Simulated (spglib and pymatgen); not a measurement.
Lu$_{2}$MnS$_{4}$ in Fd-3m

Space group Fd-3m, origin choice 1 (No. 227); a = 10.878 Å, b = 10.878 Å, c = 10.878 Å, α = 90.00°, β = 90.00°, γ = 90.00°

```
atom  site  symmetry       x       y       z
----  ----  --------  ------  ------  ------
Lu     16c      .-3m  0.1250  0.1250  0.1250
Mn      8b      -43m  0.5000  0.5000  0.5000
S      32e       .3m  0.3701  0.3701  0.3701
```

### Question
Do the factor-group analysis of the Γ-point phonons.

### Answer
Point group m-3m, 14 atoms in the primitive cell, 42 modes. Γ = A1g + Eg + T1g + 3T2g + 2A2u + 2Eu + 5T1u + 2T2u. Acoustic: T1u. IR active: 4T1u. Raman active: A1g + Eg + 3T2g. Silent: T1g + 2A2u + 2Eu + 2T2u. (Labels as in phonopy's character tables, standard setting.)

Structure: Materials Project mp-14305, relaxed with DFT. By spglib and pymatgen, symprec 0.01 Å.
